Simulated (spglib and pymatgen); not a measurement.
Total pair distribution g(r) of the ideal crystal, all pairs weighted alike, broadened by a Gaussian of σ = 0.08 Å:

(r (Å), g(r)): (2.2, 0.00); (2.3, 0.04); (2.4, 0.58); (2.5, 2.22); (2.6, 3.16); (2.7, 1.97); (2.8, 0.59); (2.9, 0.14); (3.0, 0.81); (3.1, 2.40); (3.2, 2.46); (3.3, 1.34); (3.4, 1.17); (3.5, 1.54); (3.6, 0.91); (3.7, 0.23); (3.8, 0.41); (3.9, 0.94); (4.0, 1.07); (4.1, 0.79); (4.2, 0.84); (4.3, 0.60); (4.4, 0.64); (4.5, 0.91); (4.6, 1.34); (4.7, 1.38); (4.8, 1.05); (4.9, 0.56); (5.0, 0.66); (5.1, 1.23); (5.2, 1.50); (5.3, 1.09); (5.4, 0.65); (5.5, 0.50); (5.6, 0.41); (5.7, 0.99); (5.8, 1.53); (5.9, 1.42); (6.0, 0.97)

**Question.** To which candidate does the pair distribution belong?
A. Pr(FeGe)2, I4/mmm (No. 139), a = b = 4.0312 Å, c = 10.9460 Å, α = β = γ = 90.00°
B. PrFeGe3, I4mm (No. 107), a = b = 4.3056 Å, c = 9.9365 Å, α = β = γ = 90.00°
C. PrCuGe, P-6m2 (No. 187), a = b = 4.1952 Å, c = 4.1960 Å, α = β = 90.00°, γ = 120.00°
D. LiPrGe2, Pnma (No. 62), a = 7.8621 Å, b = 3.9672 Å, c = 10.7412 Å, α = β = γ = 90.00°

**Answer.** D, LiPrGe2, Pnma (No. 62), a = 7.8621 Å, b = 3.9672 Å, c = 10.7412 Å, α = β = γ = 90.00°

Other candidates: Pr(FeGe)2, DFT-relaxed, Materials Project mp-21221; PrCuGe, DFT-relaxed, Materials Project mp-1219977; PrFeGe3, DFT-relaxed, Materials Project mp-1069147.

Structure: Materials Project mp-865658, relaxed with DFT. Worked out with spglib and pymatgen to 0.01 Å.
